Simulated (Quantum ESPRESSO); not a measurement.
Field gradients of RbBr from a PBE PAW density (pw.x of a modified build of Quantum ESPRESSO, JTH datasets) with the all-electron reconstruction of Petrilli and co-workers. The input of pw.x:

```
&CONTROL
  calculation = 'scf'
  prefix = 'x'
  pseudo_dir = './pseudo'
  outdir = './out'
  tprnfor = .true.
/
&SYSTEM
  ibrav = 0
  nat = 2
  ntyp = 2
  ecutwfc = 40
  ecutrho = 160
  occupations = 'fixed'
  nbnd = 12
/
&ELECTRONS
  conv_thr = 1e-11
/
ATOMIC_SPECIES
Rb 85.468 Rb.GGA_PBE-JTH.UPF
Br 79.904 Br.GGA_PBE-JTH.UPF
CELL_PARAMETERS angstrom
   -0.000000000000     3.421390500000     3.525069000000
    3.421390500000    -0.000000000000     3.525069000000
    3.421390500000     3.421390500000     0.000000000000
ATOMIC_POSITIONS crystal
Rb     0.000000000000     0.000000000000     0.000000000000
Br     0.500000000000     0.500000000000     0.500000000000
K_POINTS automatic
6 6 6 0 0 0
```
The cell was made here from a computed Materials Project entry: strained by +2 % along the cube axis and by -1 % across it, atoms relaxed (PBE without dispersion, pw.x of Quantum ESPRESSO, symmetry kept). The parent is RbBr in Fm-3m; whether this form has been observed was not checked. Stability against distortions was not tested.

Vzz is the sum of three terms, each taken along its main axis: the smooth valence density, the ions (nucleus and frozen core) with the augmentation charges of all other spheres, and the all-electron minus smooth density in the atom's own sphere. The split hangs on the datasets.  Cores are frozen. Against all-electron runs on small test molecules, this scheme's |Vzz| missed by −5 % on Br. Rb had no test against all-electron runs.

```tsv
site	smooth valence density	ions and other spheres	own sphere	Vzz (a.u.)
Rb (atom 1)	0.014	-0.011	___	___
Br (atom 2)	0.015	-0.014	___	___
```

### Question
Complete the blanks.

### Answer

- Rb (atom 1), own sphere: 0.108
- Rb (atom 1), Vzz (a.u.): 0.111
- Br (atom 2), own sphere: 0.061
- Br (atom 2), Vzz (a.u.): 0.063
